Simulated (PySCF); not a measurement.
HfOBr, SMILES [O]=[Hf][Br] (connectivity only; charge and spin as stated), neutral, multiplicity 2.

Geometry optimised at B3LYP-D3(BJ)/def2-TZVP. The spin state was assumed, not searched. The def2 effective core potentials stand for the cores of Hf; spin–orbit coupling is left out.

The numbers are results of PBE/def2-TZVPD run with PySCF, not measurements.

Gas-phase values at a fixed geometry.

Computed frontier levels, dipole moment and polarisability:
- α spin, highest occupied and lowest empty level = -5.05 and -3.60 eV
- β spin, highest occupied and lowest empty level = -7.06 and -3.86 eV
- dipole moment = 0.869 e·Å
- quadrupole, principal values (traceless, Buckingham form, about the centre of nuclear charge) = -11.76, 3.96, 7.80 D·Å
- mean static polarisability = 95.5 bohr³ (14.15 Å³)
- polarisability, principal values = 82.7, 97.6, 106.2 bohr³
- ⟨S²⟩ = 0.753 (pure state 0.75)
